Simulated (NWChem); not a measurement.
# C5H2F2; SMILES C#CC(F)(F)C#C

Computed with NWChem. Pople sets run with spherical d functions. Medium grid unless said otherwise, to which SCAN and Minnesota functionals are sensitive. Coordinates come from a PBE0/def2-SVP optimisation. B3LYP is NWChem's, with the RPA form of VWN correlation.

Order these by “orbital gap (eV)”, lowest first: PBE/6-31G*; M05-2X/6-31G*; LC-BLYP (range parameter 0.33 per bohr)/6-31G*; M06/6-31G*; MPW1K/6-31G*.

PBE/6-31G* (5.64), M06/6-31G* (8.02), MPW1K/6-31G* (9.59), M05-2X/6-31G* (10.41), LC-BLYP (range parameter 0.33 per bohr)/6-31G* (12.46)
